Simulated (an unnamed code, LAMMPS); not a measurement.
# Site preference of a vacancy of Hg in amorphous Hg30S21Se9 (60 atoms), part 3 of 4

Aim: make a vacancy of Hg at several sites of amorphous Hg30S21Se9 (60 atoms), relax each, and compare their energies.

unnamed code; Kohn-Sham DFT, PBEsol, PAW (set soft_1), plane waves.

The cell: 30 Hg, 21 S and 9 Se. The quench rate of 3 K/ps is many orders above laboratory rates. The network of bonds at the start is that of the classical potential that made the cell. Only the Γ point is sampled, in a cell whose shortest periodic width is 12 Å. Spin–orbit coupling is left out.

So far. Step 2 (Single point at the start): The r.m.s. force at the start is 0.36 eV/Å. Step 3 (Relaxation): The relaxation converged after 46 steps, 13.8 eV below its start, with a largest force component of 0.045 eV/Å.

## 5. Vacancy of Hg, site Hg16

The site has 1 bonded neighbour (S) at 2.43 Å on average, by cutoffs that count no bonds between two metal atoms or like ions. The change is made in the relaxed cell and the atoms are relaxed again.

input.yaml reads:

```yaml
crystal:
  lattice:
    - [11.8949, 0.0, 0.0]
    - [0.0, 11.8949, 0.0]
    - [0.0, 0.0, 11.8949]
  atoms:
    [... atom lines 1 to 12 left out ...]
    - { symbol: Hg, position: [0.67498, 0.86252, 0.32389] }
    - { symbol: Hg, position: [0.83814, 0.79113, 0.08241] }
    - { symbol: Hg, position: [0.90312, 0.18606, 0.59172] }
    - { symbol: Hg, position: [0.12873, 0.69625, 0.24767] }
    - { symbol: Hg, position: [0.07979, 0.30319, 0.3413] }
    - { symbol: Hg, position: [0.16514, 0.48182, 0.08573] }
    - { symbol: Hg, position: [0.89096, 0.3472, 0.07288] }
    [... atom lines 20 to 59 left out ...]
kpoints:
  mp_grid: { grid: [1, 1, 1] }
hamiltonian:
  xc: pbesol
  pseudopotentials: { kind: paw, paw: { folder: soft_1 }, xc_functional: pbe }
scf:
  occupations: { method: gaussian, width: 0.025 }
output:
  forces: true
  eigenvalues: true
relax:
  f_tol: 0.05
  max_steps: 90
```

Launch:

```
$ dft run input.yaml --threads 4 --pin off --max-ram 15872MiB --backend cpu --events-out ev --progress --plain --runs-dir out
```

Numbers of over 12 decimals in the logs are rounded to 6 here.

What it wrote:

```text
[...]
Crystal: 59 atoms, lattice volume = 1682.993 Å³
Basis set: ecut = 420 eV, 32987 PW (Γ), exchange–correlation on 160×160×160 points (8 copies of the dense FFT grid, shifted against one another)
Bands: 510, of which v1, the nominal top of the filled ones, is band 425 counted from 1 (424 counted from 0)
Symmetry: 1 space group operations
[...]
k-points: 1
[...]
SCF iter   1: F=—  HF=-463840.597934 eV  |F-HF|=—  |Δ(HF+E_count)|=         —  Δρ=3.17e-2  dr2=4.56e1  ethr=3.10e-3  ⟨swp⟩=6.0  Hψ=2009  notcnv=0  defer=27
[...]
SCF iter  10: F=-463830.815628 eV  HF=-463830.815623 eV  |F-HF|=4.40e-6  |Δ(HF+E_count)|=   2.69e-5  Δρ=1.30e-5  dr2=7.84e-6  ethr=4.58e-9  ⟨swp⟩=14.0  Hψ=2718  notcnv=0
SCF 1 converged in 10 iterations: F = -463830.815628 eV  dr2 = 7.84e-6
[...]
relax step   1: F+E_penalty+E_count = -463830.81562767 eV  Δ(F+E_penalty+E_count) = +0.000e0 eV  max|allowed force component| = 8.492e-1 eV/Å  Δτ_max = 0.0000 Å  (10 SCF iters, dr2 threshold 6.25e-5 eV, accepted)
[...]
relax step   2: F+E_penalty+E_count = -463831.24849633 eV  Δ(F+E_penalty+E_count) = -4.329e-1 eV  max|allowed force component| = 3.925e-1 eV/Å  Δτ_max = 0.1948 Å  (6 SCF iters, dr2 threshold 4.51e-5 eV, accepted)
[...]
relax step   3: F+E_penalty+E_count = -463831.48884250 eV  Δ(F+E_penalty+E_count) = -2.403e-1 eV  max|allowed force component| = 2.868e-1 eV/Å  Δτ_max = 0.1950 Å  (7 SCF iters, dr2 threshold 9.63e-6 eV, accepted)
relax step   4: F+E_penalty+E_count = -463831.68203038 eV  Δ(F+E_penalty+E_count) = -1.932e-1 eV  max|allowed force component| = 1.635e-1 eV/Å  Δτ_max = 0.1975 Å  (6 SCF iters, dr2 threshold 1.76e-5 eV, accepted)
relax step   5: F+E_penalty+E_count = -463831.83284976 eV  Δ(F+E_penalty+E_count) = -1.508e-1 eV  max|allowed force component| = 1.731e-1 eV/Å  Δτ_max = 0.1949 Å  (7 SCF iters, dr2 threshold 8.70e-6 eV, accepted)
relax step   6: F+E_penalty+E_count = -463831.92047315 eV  Δ(F+E_penalty+E_count) = -8.762e-2 eV  max|allowed force component| = 2.716e-1 eV/Å  Δτ_max = 0.1947 Å  (7 SCF iters, dr2 threshold 9.74e-6 eV, accepted)
relax step   7: F+E_penalty+E_count = -463831.98701892 eV  Δ(F+E_penalty+E_count) = -6.655e-2 eV  max|allowed force component| = 2.939e-1 eV/Å  Δτ_max = 0.1981 Å  (6 SCF iters, dr2 threshold 7.38e-5 eV, accepted)
relax step   8: F+E_penalty+E_count = -463832.03532372 eV  Δ(F+E_penalty+E_count) = -4.830e-2 eV  max|allowed force component| = 4.393e-1 eV/Å  Δτ_max = 0.1934 Å  (5 SCF iters, dr2 threshold 8.64e-5 eV, accepted)
relax step   9: F+E_penalty+E_count = -463832.07617994 eV  Δ(F+E_penalty+E_count) = -4.086e-2 eV  max|allowed force component| = 4.985e-1 eV/Å  Δτ_max = 0.1917 Å  (5 SCF iters, dr2 threshold 1.00e-4 eV, accepted)
relax step  10: F+E_penalty+E_count = -463832.12871470 eV  Δ(F+E_penalty+E_count) = -5.253e-2 eV  max|allowed force component| = 4.807e-1 eV/Å  Δτ_max = 0.1954 Å  (5 SCF iters, dr2 threshold 1.00e-4 eV, accepted)
relax step  11: F+E_penalty+E_count = -463832.18568586 eV  Δ(F+E_penalty+E_count) = -5.697e-2 eV  max|allowed force component| = 4.001e-1 eV/Å  Δτ_max = 0.1951 Å  (6 SCF iters, dr2 threshold 1.00e-4 eV, accepted)
relax step  12: F+E_penalty+E_count = -463832.24443364 eV  Δ(F+E_penalty+E_count) = -5.875e-2 eV  max|allowed force component| = 3.791e-1 eV/Å  Δτ_max = 0.2000 Å  (6 SCF iters, dr2 threshold 1.00e-4 eV, accepted)
relax step  13: F+E_penalty+E_count = -463832.29398440 eV  Δ(F+E_penalty+E_count) = -4.955e-2 eV  max|allowed force component| = 3.326e-1 eV/Å  Δτ_max = 0.1942 Å  (6 SCF iters, dr2 threshold 9.95e-5 eV, accepted)
relax step  14: F+E_penalty+E_count = -463832.34195927 eV  Δ(F+E_penalty+E_count) = -4.797e-2 eV  max|allowed force component| = 3.866e-1 eV/Å  Δτ_max = 0.1923 Å  (6 SCF iters, dr2 threshold 8.51e-5 eV, accepted)
relax step  15: F+E_penalty+E_count = -463832.39259902 eV  Δ(F+E_penalty+E_count) = -5.064e-2 eV  max|allowed force component| = 3.425e-1 eV/Å  Δτ_max = 0.1954 Å  (5 SCF iters, dr2 threshold 1.00e-4 eV, accepted)
relax step  16: F+E_penalty+E_count = -463832.44488896 eV  Δ(F+E_penalty+E_count) = -5.229e-2 eV  max|allowed force component| = 3.907e-1 eV/Å  Δτ_max = 0.1953 Å  (6 SCF iters, dr2 threshold 9.21e-5 eV, accepted)
relax step  17: F+E_penalty+E_count = -463832.48793977 eV  Δ(F+E_penalty+E_count) = -4.305e-2 eV  max|allowed force component| = 3.010e-1 eV/Å  Δτ_max = 0.1659 Å  (5 SCF iters, dr2 threshold 1.00e-4 eV, accepted)
relax step  18: F+E_penalty+E_count = -463832.53272288 eV  Δ(F+E_penalty+E_count) = -4.478e-2 eV  max|allowed force component| = 1.933e-1 eV/Å  Δτ_max = 0.1179 Å  (5 SCF iters, dr2 threshold 5.38e-5 eV, accepted)
relax step  19: F+E_penalty+E_count = -463832.56677559 eV  Δ(F+E_penalty+E_count) = -3.405e-2 eV  max|allowed force component| = 2.197e-1 eV/Å  Δτ_max = 0.1902 Å  (7 SCF iters, dr2 threshold 1.54e-5 eV, accepted)
relax step  20: F+E_penalty+E_count = -463832.59389711 eV  Δ(F+E_penalty+E_count) = -2.712e-2 eV  max|allowed force component| = 2.266e-1 eV/Å  Δτ_max = 0.1045 Å  (6 SCF iters, dr2 threshold 1.99e-5 eV, accepted)
relax step  21: F+E_penalty+E_count = -463832.61589010 eV  Δ(F+E_penalty+E_count) = -2.199e-2 eV  max|allowed force component| = 3.215e-1 eV/Å  Δτ_max = 0.1384 Å  (5 SCF iters, dr2 threshold 5.14e-5 eV, accepted)
relax step  22: F+E_penalty+E_count = -463832.62924005 eV  Δ(F+E_penalty+E_count) = -1.335e-2 eV  max|allowed force component| = 1.899e-1 eV/Å  Δτ_max = 0.0572 Å  (5 SCF iters, dr2 threshold 1.00e-4 eV, accepted)
relax step  23: F+E_penalty+E_count = -463832.55409919 eV  Δ(F+E_penalty+E_count) = +7.514e-2 eV  max|allowed force component| = 2.965e-1 eV/Å  Δτ_max = 0.2000 Å  (7 SCF iters, dr2 threshold 1.26e-5 eV, rejected (line search))
[...]
relax step  24: F+E_penalty+E_count = -463832.64066290 eV  Δ(F+E_penalty+E_count) = -1.142e-2 eV  max|allowed force component| = 4.344e-2 eV/Å  Δτ_max = 0.0661 Å  (9 SCF iters, accepted)
SCF converged after 9 iterations
Free energy (F): -463832.640663 eV
[...]
Internal energy: -463832.640663 eV  (E = F + TS)
E sigma→0 (E₀):  -463832.640663 eV
Fermi energy:    7.496302 eV
[...]
--- Forces (eV/Å), atoms counted from 1 ---
  atom   1  Hg     0.00426892     0.00980960     0.00158459
  atom   2  Hg    -0.00283426    -0.02133998    -0.03242345
  atom   3  Hg     0.00295086    -0.00947961     0.00443883
  atom   4  Hg    -0.00101989     0.00040389     0.00003293
  atom   5  Hg    -0.00636879     0.00567848     0.00282929
  atom   6  Hg    -0.00846917     0.00646925     0.00655553
  atom   7  Hg    -0.00552370     0.00343473     0.00484694
  atom   8  Hg    -0.01006098     0.02473402     0.02661817
  atom   9  Hg    -0.00250132    -0.01007926     0.00801801
  atom  10  Hg    -0.00205698    -0.00892217    -0.01229641
  atom  11  Hg    -0.00228666    -0.00447336    -0.00022019
  atom  12  Hg     0.00103802     0.00578482    -0.00726027
  atom  13  Hg     0.01198758     0.01035111     0.00300331
  atom  14  Hg     0.01948015     0.01651777    -0.00940926
[...]
atom  58  Se    -0.00082044    -0.00255288    -0.01001976
  atom  59  Se    -0.00511963    -0.00398926     0.01293214
  max |Σ_I F_I| component: 6.42e-5 eV/Å
--- Band table (eV) ---
[...]
--- Relaxed structure (24 steps of the walk, 23 accepted, 0 SCFs on fresh bases) ---
  F+E_penalty+E_count = -463832.64066290 eV   max|allowed force component| = 4.344e-2 eV/Å
  atoms:
    - { symbol: Hg, position: [0.782915, 0.647878, 0.449183] }
    - { symbol: Hg, position: [0.095273, 1.148826, 0.993141] }
    - { symbol: Hg, position: [0.373618, 0.240792, 0.787353] }
    - { symbol: Hg, position: [0.382373, 0.671857, 0.448832] }
[...]
- { symbol: Se, position: [0.362808, 0.031988, 0.863356] }
```

Elapsed: 10 min, on 4 threads of Arm Neoverse V1, shared host; peak memory 2.4 GiB.

The relaxation converged after 24 steps, 1.83 eV below its start, with a largest force component of 0.043 eV/Å.

The surroundings of the place of the removed atom, after relaxation: 13 atoms, nearest first, with positions taken from that point. Atoms keep their numbers of the cell before the removal, where the removed atom was number 16.

| atom | x | y | z | distance (Å) |
| --- | --- | --- | --- | --- |
| S50 | 0.71 | 1.39 | 1.29 | 2.03 |
| S31 | 0.98 | -1.23 | -1.32 | 2.05 |
| Hg14 | -1.26 | 0.57 | 2.34 | 2.72 |
| Hg21 | 0.30 | 0.04 | -3.21 | 3.23 |
| Hg27 | 3.30 | -0.38 | -1.34 | 3.58 |
| S46 | 3.31 | -0.93 | 1.72 | 3.85 |
| Hg8 | 1.79 | 3.46 | -1.14 | 4.06 |
| S48 | 1.17 | 2.68 | 2.86 | 4.09 |
| S38 | -1.11 | 3.51 | -2.01 | 4.20 |
| Hg26 | -3.79 | -1.77 | -0.76 | 4.25 |
| Hg9 | 1.53 | -3.77 | -1.42 | 4.30 |
| Se59 | -4.31 | 0.36 | 0.55 | 4.36 |
| S41 | 2.28 | 2.10 | -3.08 | 4.38 |

The largest move is 2.81 Å, by S50.

## 6. Vacancy of Hg, site Hg7

The site has 4 bonded neighbours (Se4) at 2.69 Å on average. 

Input and log are left out; they have the form of those shown for this kind of step.

Wall time 14 min (4 threads of Arm Neoverse V1, shared host); peak memory 2.5 GiB; 53 min of CPU time.

The relaxation converged after 30 steps, 1.88 eV below its start, with a largest force component of 0.035 eV/Å.

The surroundings of the place of the removed atom, after relaxation: 12 atoms, nearest first, with positions taken from that point. Atoms keep their numbers of the cell before the removal, where the removed atom was number 7.

| atom | x | y | z | distance (Å) | bonds |
| --- | --- | --- | --- | --- | --- |
| Se58 | -0.78 | 1.58 | 1.14 | 2.10 | 3 |
| Se53 | 2.18 | 0.12 | 1.44 | 2.62 | 3 |
| Se52 | -1.17 | -2.85 | 0.60 | 3.14 | 2 |
| Hg4 | -1.26 | 0.27 | 3.30 | 3.54 | 4 |
| S39 | -0.62 | -2.35 | 2.70 | 3.63 | 3 |
| Se59 | 1.61 | 1.89 | -2.71 | 3.68 | 3 |
| Hg26 | 1.58 | -0.59 | -3.29 | 3.70 | 1 |
| Hg13 | 1.78 | 2.38 | 2.40 | 3.82 | 3 |
| S46 | -3.89 | -0.14 | -0.65 | 3.95 | 4 |
| Hg14 | 3.92 | 1.12 | -0.19 | 4.08 | 3 |
| Hg6 | -2.87 | 2.86 | 0.64 | 4.10 | 4 |
| Hg25 | 0.94 | -4.09 | -0.16 | 4.20 | 3 |

The column of bonds counts only the pairs Hg-S within 3.15 Å, Hg-Se within 2.98 Å, S-S within 2.37 Å, S-Se within 2.54 Å; other neighbours, such as metal atoms beside each other in a compound, aren't counted, and periodic images can show an atom twice.

The largest move is 1.56 Å, by Hg8.

## 7. Vacancy of Hg, site Hg1

The site has 3 bonded neighbours (SeS2) at 2.82 Å on average. 

Input and log are left out; they have the form of those shown for this kind of step.

The job ended after 7.9 min (4 threads of Arm Neoverse V1, shared host; peak memory 2.4 GiB; 30 min of CPU time).

The relaxation converged after 18 steps, 2.34 eV below its start, with a largest force component of 0.047 eV/Å.

The surroundings of the place of the removed atom, after relaxation: 10 atoms, nearest first, with positions taken from that point. Atoms keep their numbers of the cell before the removal, where the removed atom was number 1.

| atom | x | y | z | distance (Å) | bonds |
| --- | --- | --- | --- | --- | --- |
| S43 | 0.50 | 1.42 | 1.04 | 1.83 | 3 |
| Hg13 | -0.96 | 1.95 | -1.15 | 2.46 | 4 |
| Se53 | -0.60 | 0.20 | -2.93 | 2.99 | 3 |
| S35 | -2.83 | 0.96 | 0.81 | 3.10 | 3 |
| Hg11 | -1.49 | -2.88 | -0.62 | 3.30 | 3 |
| Hg10 | -0.29 | -1.88 | 2.97 | 3.53 | 2 |
| Hg21 | 2.64 | 2.35 | 0.94 | 3.65 | 2 |
| S47 | -0.37 | -3.67 | 1.33 | 3.92 | 3 |
| Hg5 | -0.72 | 3.39 | 2.15 | 4.08 | 4 |
| S31 | 2.93 | -0.26 | 3.07 | 4.25 | 3 |

The column of bonds counts only the pairs Hg-S within 3.02 Å, Hg-Se within 3.23 Å, S-S within 2.37 Å, S-Se within 2.54 Å; other neighbours, such as metal atoms beside each other in a compound, aren't counted, and periodic images can show an atom twice.

The largest move is 1.41 Å, by Hg10.

## 8. Vacancy of Hg, site Hg19

The site has 3 bonded neighbours (SeS2) at 2.63 Å on average. 

input.yaml, the sections that differ from step 5:

```yaml
crystal:
  lattice:
    - [11.8949, 0.0, 0.0]
    - [0.0, 11.8949, 0.0]
    - [0.0, 0.0, 11.8949]
  atoms:
    [... atom lines 1 to 15 left out ...]
    - { symbol: Hg, position: [0.95828, 0.73825, 0.90468] }
    - { symbol: Hg, position: [0.12873, 0.69625, 0.24767] }
    - { symbol: Hg, position: [0.07979, 0.30319, 0.3413] }
    - { symbol: Hg, position: [0.89096, 0.3472, 0.07288] }
    - { symbol: Hg, position: [0.03867, 0.78754, 0.58047] }
    - { symbol: Hg, position: [0.21221, 0.05542, 0.43922] }
    - { symbol: Hg, position: [0.81883, 0.1185, 0.26457] }
    [... atom lines 23 to 59 left out ...]
# kpoints, hamiltonian, scf, output, relax: as in step 5
```

What it wrote:

```text
[...]
Crystal: 59 atoms, lattice volume = 1682.993 Å³
Basis set: ecut = 420 eV, 32987 PW (Γ), exchange–correlation on 160×160×160 points (8 copies of the dense FFT grid, shifted against one another)
Bands: 510, of which v1, the nominal top of the filled ones, is band 425 counted from 1 (424 counted from 0)
Symmetry: 1 space group operations
[...]
k-points: 1
[...]
SCF iter   1: F=—  HF=-463841.691621 eV  |F-HF|=—  |Δ(HF+E_count)|=         —  Δρ=3.31e-2  dr2=6.39e1  ethr=3.10e-3  ⟨swp⟩=6.0  Hψ=2012  notcnv=0  defer=27
[...]
SCF iter  17: F=—  HF=-463829.909531 eV  |F-HF|=—  |Δ(HF+E_count)|=   4.66e-6  Δρ=3.44e-5  dr2=6.66e-5  ethr=2.86e-8  ⟨swp⟩=2.0  Hψ=434  notcnv=0  defer=77
SCF iter  18: F=-463829.909527 eV  HF=-463829.909533 eV  |F-HF|=6.44e-6  |Δ(HF+E_count)|=   2.52e-6  Δρ=1.59e-5  dr2=1.35e-5  ethr=7.35e-9  ⟨swp⟩=13.0  Hψ=2286  notcnv=0
SCF 1 converged in 18 iterations: F = -463829.909527 eV  dr2 = 1.35e-5
[...]
relax step   1: F+E_penalty+E_count = -463829.90952694 eV  Δ(F+E_penalty+E_count) = +0.000e0 eV  max|allowed force component| = 7.695e-1 eV/Å  Δτ_max = 0.0000 Å  (18 SCF iters, dr2 threshold 6.25e-5 eV, accepted)
[...]
relax step   2: F+E_penalty+E_count = -463830.37676550 eV  Δ(F+E_penalty+E_count) = -4.672e-1 eV  max|allowed force component| = 4.959e-1 eV/Å  Δτ_max = 0.1998 Å  (13 SCF iters, dr2 threshold 3.70e-5 eV, accepted)
[...]
relax step   3: F+E_penalty+E_count = -463830.71305888 eV  Δ(F+E_penalty+E_count) = -3.363e-1 eV  max|allowed force component| = 3.514e-1 eV/Å  Δτ_max = 0.1952 Å  (13 SCF iters, dr2 threshold 1.54e-5 eV, accepted)
relax step   4: F+E_penalty+E_count = -463831.03872885 eV  Δ(F+E_penalty+E_count) = -3.257e-1 eV  max|allowed force component| = 3.543e-1 eV/Å  Δτ_max = 0.1951 Å  (7 SCF iters, dr2 threshold 5.13e-5 eV, accepted)
relax step   5: F+E_penalty+E_count = -463831.28386816 eV  Δ(F+E_penalty+E_count) = -2.451e-1 eV  max|allowed force component| = 3.267e-1 eV/Å  Δτ_max = 0.2000 Å  (7 SCF iters, dr2 threshold 6.31e-5 eV, accepted)
relax step   6: F+E_penalty+E_count = -463831.48934383 eV  Δ(F+E_penalty+E_count) = -2.055e-1 eV  max|allowed force component| = 1.755e-1 eV/Å  Δτ_max = 0.1937 Å  (6 SCF iters, dr2 threshold 9.07e-5 eV, accepted)
relax step   7: F+E_penalty+E_count = -463831.61147974 eV  Δ(F+E_penalty+E_count) = -1.221e-1 eV  max|allowed force component| = 1.872e-1 eV/Å  Δτ_max = 0.1942 Å  (7 SCF iters, dr2 threshold 8.88e-6 eV, accepted)
relax step   8: F+E_penalty+E_count = -463831.71860262 eV  Δ(F+E_penalty+E_count) = -1.071e-1 eV  max|allowed force component| = 1.873e-1 eV/Å  Δτ_max = 0.1920 Å  (7 SCF iters, dr2 threshold 1.01e-5 eV, accepted)
relax step   9: F+E_penalty+E_count = -463831.82408879 eV  Δ(F+E_penalty+E_count) = -1.055e-1 eV  max|allowed force component| = 2.434e-1 eV/Å  Δτ_max = 0.1905 Å  (6 SCF iters, dr2 threshold 3.51e-5 eV, accepted)
relax step  10: F+E_penalty+E_count = -463831.94373728 eV  Δ(F+E_penalty+E_count) = -1.196e-1 eV  max|allowed force component| = 2.530e-1 eV/Å  Δτ_max = 0.1937 Å  (6 SCF iters, dr2 threshold 5.92e-5 eV, accepted)
relax step  11: F+E_penalty+E_count = -463832.05896829 eV  Δ(F+E_penalty+E_count) = -1.152e-1 eV  max|allowed force component| = 1.758e-1 eV/Å  Δτ_max = 0.1974 Å  (6 SCF iters, dr2 threshold 6.40e-5 eV, accepted)
relax step  12: F+E_penalty+E_count = -463832.16144023 eV  Δ(F+E_penalty+E_count) = -1.025e-1 eV  max|allowed force component| = 6.646e-1 eV/Å  Δτ_max = 0.1949 Å  (7 SCF iters, dr2 threshold 1.49e-5 eV, accepted)
relax step  13: F+E_penalty+E_count = -463832.28709824 eV  Δ(F+E_penalty+E_count) = -1.257e-1 eV  max|allowed force component| = 3.205e-1 eV/Å  Δτ_max = 0.1518 Å  (5 SCF iters, dr2 threshold 1.00e-4 eV, accepted)
relax step  14: F+E_penalty+E_count = -463832.40832703 eV  Δ(F+E_penalty+E_count) = -1.212e-1 eV  max|allowed force component| = 2.103e-1 eV/Å  Δτ_max = 0.1949 Å  (7 SCF iters, dr2 threshold 2.39e-5 eV, accepted)
relax step  15: F+E_penalty+E_count = -463832.51218815 eV  Δ(F+E_penalty+E_count) = -1.039e-1 eV  max|allowed force component| = 2.883e-1 eV/Å  Δτ_max = 0.1956 Å  (7 SCF iters, dr2 threshold 1.03e-5 eV, accepted)
relax step  16: F+E_penalty+E_count = -463832.61039054 eV  Δ(F+E_penalty+E_count) = -9.820e-2 eV  max|allowed force component| = 2.148e-1 eV/Å  Δτ_max = 0.1931 Å  (6 SCF iters, dr2 threshold 3.58e-5 eV, accepted)
relax step  17: F+E_penalty+E_count = -463832.70650430 eV  Δ(F+E_penalty+E_count) = -9.611e-2 eV  max|allowed force component| = 2.174e-1 eV/Å  Δτ_max = 0.1937 Å  (6 SCF iters, dr2 threshold 2.56e-5 eV, accepted)
relax step  18: F+E_penalty+E_count = -463832.79076706 eV  Δ(F+E_penalty+E_count) = -8.426e-2 eV  max|allowed force component| = 1.307e-1 eV/Å  Δτ_max = 0.1929 Å  (6 SCF iters, dr2 threshold 2.62e-5 eV, accepted)
relax step  19: F+E_penalty+E_count = -463832.84776775 eV  Δ(F+E_penalty+E_count) = -5.700e-2 eV  max|allowed force component| = 1.006e-1 eV/Å  Δτ_max = 0.2000 Å  (7 SCF iters, dr2 threshold 6.17e-6 eV, accepted)
relax step  20: F+E_penalty+E_count = -463832.86495891 eV  Δ(F+E_penalty+E_count) = -1.719e-2 eV  max|allowed force component| = 2.441e-1 eV/Å  Δτ_max = 0.1952 Å  (7 SCF iters, dr2 threshold 3.66e-6 eV, accepted)
relax step  21: F+E_penalty+E_count = -463832.87097410 eV  Δ(F+E_penalty+E_count) = -6.015e-3 eV  max|allowed force component| = 1.423e-1 eV/Å  Δτ_max = 0.2000 Å  (6 SCF iters, dr2 threshold 3.53e-5 eV, accepted)
relax step  22: F+E_penalty+E_count = -463832.89384315 eV  Δ(F+E_penalty+E_count) = -2.287e-2 eV  max|allowed force component| = 1.899e-1 eV/Å  Δτ_max = 0.1025 Å  (6 SCF iters, dr2 threshold 6.88e-6 eV, accepted)
relax step  23: F+E_penalty+E_count = -463832.87216538 eV  Δ(F+E_penalty+E_count) = +2.168e-2 eV  max|allowed force component| = 1.650e-1 eV/Å  Δτ_max = 0.2000 Å  (7 SCF iters, dr2 threshold 1.23e-5 eV, rejected (line search))
relax step  24: F+E_penalty+E_count = -463832.90746734 eV  Δ(F+E_penalty+E_count) = -1.362e-2 eV  max|allowed force component| = 2.852e-2 eV/Å  Δτ_max = 0.0999 Å  (9 SCF iters, accepted)
relax step  25: F+E_penalty+E_count = -463832.91193779 eV  Δ(F+E_penalty+E_count) = -4.470e-3 eV  max|allowed force component| = 3.692e-2 eV/Å  Δτ_max = 0.0624 Å  (8 SCF iters, accepted)
relax step  26: F+E_penalty+E_count = -463832.91726024 eV  Δ(F+E_penalty+E_count) = -5.322e-3 eV  max|allowed force component| = 4.379e-2 eV/Å  Δτ_max = 0.0717 Å  (9 SCF iters, accepted)
[...]
relax step  27: F+E_penalty+E_count = -463832.92301976 eV  Δ(F+E_penalty+E_count) = -5.760e-3 eV  max|allowed force component| = 4.215e-2 eV/Å  Δτ_max = 0.1153 Å  (9 SCF iters, accepted)
SCF converged after 9 iterations
Free energy (F): -463832.923020 eV
[...]
Internal energy: -463832.923020 eV  (E = F + TS)
E sigma→0 (E₀):  -463832.923020 eV
Fermi energy:    7.568756 eV
[...]
Σ components = -463832.923020   (vs F -463832.923020, Δ=0.00e0)
--- Forces (eV/Å), atoms counted from 1 ---
  atom   1  Hg     0.01025752     0.00858247    -0.00336395
  atom   2  Hg    -0.00702391    -0.00621034    -0.01373568
  atom   3  Hg    -0.00143157    -0.01582049    -0.00023746
  atom   4  Hg    -0.00072235    -0.00081050    -0.00309634
[...]
atom  59  Se    -0.04215036    -0.00470904     0.00944606
  max |Σ_I F_I| component: 4.75e-5 eV/Å
--- Band table (eV) ---
[...]
--- Relaxed structure (27 steps of the walk, 26 accepted, 0 SCFs on fresh bases) ---
  F+E_penalty+E_count = -463832.92301976 eV   max|allowed force component| = 4.215e-2 eV/Å
  atoms:
    - { symbol: Hg, position: [0.766089, 0.644290, 0.487610] }
    - { symbol: Hg, position: [0.116032, 0.969061, 0.864706] }
    - { symbol: Hg, position: [0.364277, 0.296053, 0.736496] }
    - { symbol: Hg, position: [0.391077, 0.658062, 0.431225] }
[...]
- { symbol: Se, position: [0.357553, 0.074754, 0.858407] }
```

Run time: 12 min. Hardware: 4 threads; peak memory 2.4 GiB; 46 min of CPU time.

The relaxation converged after 27 steps, 3.01 eV below its start, with a largest force component of 0.042 eV/Å.

(Continued in part 4 of 4.)

[Logs are printed without paths, hosts, clocks, repeated set-up lines and the standing remarks that a program may print on its own settings, such as how far it seeks lower states.]

[Hosts, paths, dates, database ids (printed as entryN), source tags and the programs' standing remarks are cut or masked in the printed files.]
